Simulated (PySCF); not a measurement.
Gas-phase reaction: SiCl₃ + SiH₂ = SiHCl + SiHCl₂

Method: PySCF energies plus ideal-gas RRHO corrections (1 bar). † marks an energy on the PBE0/def2-TZVP geometry and frequencies. MP2 and CCSD(T) freeze the core. Open shells (unrestricted): SiCl₃ (multiplicity 2), SiHCl₂ (multiplicity 2); the rest are closed-shell singlets. SiHCl, SiHCl₂: computed as isolated molecules; such fragments, hydroxides, amides, oligomers or adducts are transient or little studied in the gas. MP2 isn't extrapolated to the basis-set limit. CCSD(T) isn't extrapolated to the basis-set limit.

CCSD(T)/def2-SVP† gives ΔH°(298 K) = -32 kJ.

Question: What do ωB97M-V/def2-TZVP†, MP2/def2-SVP†, CCSD(T)/def2-TZVPP† give?

Answer: ωB97M-V/def2-TZVP†: -37 kJ; MP2/def2-SVP†: -32 kJ; CCSD(T)/def2-TZVPP†: -34 kJ. For scale, ΔH°(298 K) is -32 kJ at this level, -37 kJ at ωB97M-V/def2-TZVP†, and runs from -68 to -32 kJ over the 20 levels computed.
